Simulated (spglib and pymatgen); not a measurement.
PdRhPb₄ in I422

```cif
data_Pb8Pd2Rh2
_chemical_formula_sum 'Pd2 Rh2 Pb8'
_space_group_name_H-M_alt 'I422'
_space_group_IT_number 97
_space_group_name_Hall 'I 4 2'
_cell_length_a 6.83516
_cell_length_b 6.83516
_cell_length_c 5.88627
_cell_angle_alpha 90.000
_cell_angle_beta 90.000
_cell_angle_gamma 90.000
loop_
_atom_site_label
_atom_site_type_symbol
_atom_site_symmetry_multiplicity
_atom_site_Wyckoff_symbol
_atom_site_fract_x
_atom_site_fract_y
_atom_site_fract_z
_atom_site_occupancy
Pd1 Pd 2 a 0.00000 0.00000 0.00000 1
Rh1 Rh 2 b 0.00000 0.00000 0.50000 1
Pb1 Pb 8 j 0.33633 0.16367 0.25000 1
```

Problem. Describe the stacking of atomic layers parallel to (100) and the surface mesh of an ideal cut.

Solution. Surface mesh 5.886 Å × 6.835 Å, angle 90.0°, area 40.23 Å². The stacking repeats (up to a lateral shift) every 3.418 Å. Layers (atoms within 0.1 Å grouped), per mesh:

```csv
layer,height (Å),atoms,gap to next (Å)
1,0.00,Pb2,1.12
2,1.12,Pd Rh,1.12
3,2.24,Pb2,1.18
```

Coordinates from mp-1219917 of the Materials Project (computed, not measured). (spglib and pymatgen; tolerance 0.01 Å.)
